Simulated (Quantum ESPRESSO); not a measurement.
Field gradients of K₃TlCl₆ from the PAW reconstruction of the field gradient on a scalar-relativistic PBE ground state (a modified build of Quantum ESPRESSO, JTH datasets), 25 Ha, k-mesh 4×4×4 through Γ:

```yaml
crystal:
  lattice:
    - [0.00000, 5.57393, 5.57393]
    - [5.57393, 0.00000, 5.57393]
    - [5.57393, 5.57393, 0.00000]
  atoms:
    - { symbol: K, position: [0.75000, 0.75000, 0.75000] }
    - { symbol: K, position: [0.25000, 0.25000, 0.25000] }
    - { symbol: K, position: [0.50000, 0.50000, 0.50000] }
    - { symbol: Tl, position: [0.00000, 0.00000, 0.00000] }
    - { symbol: Cl, position: [0.76592, 0.23408, 0.23408] }
    - { symbol: Cl, position: [0.23408, 0.76592, 0.76592] }
    - { symbol: Cl, position: [0.23408, 0.76592, 0.23408] }
    - { symbol: Cl, position: [0.76592, 0.23408, 0.76592] }
    - { symbol: Cl, position: [0.23408, 0.23408, 0.76592] }
    - { symbol: Cl, position: [0.76592, 0.76592, 0.23408] }
```
The geometry is a computed Materials Project entry, not a measured one. It is K3TlCl6 in Fm-3m; whether this form has been observed was not checked. Stability against distortions was not tested.

Vzz is the sum of three terms, each taken along its main axis: the smooth valence density, the ions (nucleus and frozen core) with the augmentation charges of all other spheres, and the all-electron minus smooth density in the atom's own sphere. The split hangs on the datasets.  Cores are frozen. Against all-electron runs on small test molecules, this scheme's |Vzz| missed by −3 to −9 % on Cl.

| site | smooth valence density | ions and other spheres | own sphere | Vzz (a.u.) |
|---|---|---|---|---|
| Cl (atoms 5, 6, 7, 8, 9, 10) | -0.082 | 0.181 | (withheld) | (withheld) |

**Question.** Some entries are withheld; supply them.

**Answer.** 
- Cl (atoms 5, 6, 7, 8, 9, 10), own sphere: 1.214
- Cl (atoms 5, 6, 7, 8, 9, 10), Vzz (a.u.): 1.313
